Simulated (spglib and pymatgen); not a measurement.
Space group P4/mmm (No. 123); a = 2.9487 Å, b = 2.9487 Å, c = 2.8447 Å, α = 90.00°, β = 90.00°, γ = 90.00°

| atom | site | symmetry | x | y | z |
|---|---|---|---|---|---|
| Mn | 1a | 4/mmm | 0.0000 | 0.0000 | 0.0000 |
| Ni | 1d | 4/mmm | 0.5000 | 0.5000 | 0.5000 |

Task: What layers does a cut along (110) meet, and what is the surface unit cell?

Result: Surface mesh 2.845 Å × 4.170 Å, angle 90.0°, area 11.86 Å². The stacking repeats (up to a lateral shift) every 2.085 Å. Layers (atoms within 0.1 Å grouped), per mesh:

```json
[
 {"layer": "1", "height (Å)": "0.00", "atoms": "Mn Ni", "gap to next (Å)": "2.09"}
]
```

The structure is the DFT-relaxed one (GGA, GGA+U or r2SCAN) of Materials Project entry mp-1797. (spglib and pymatgen; tolerance 0.01 Å.)
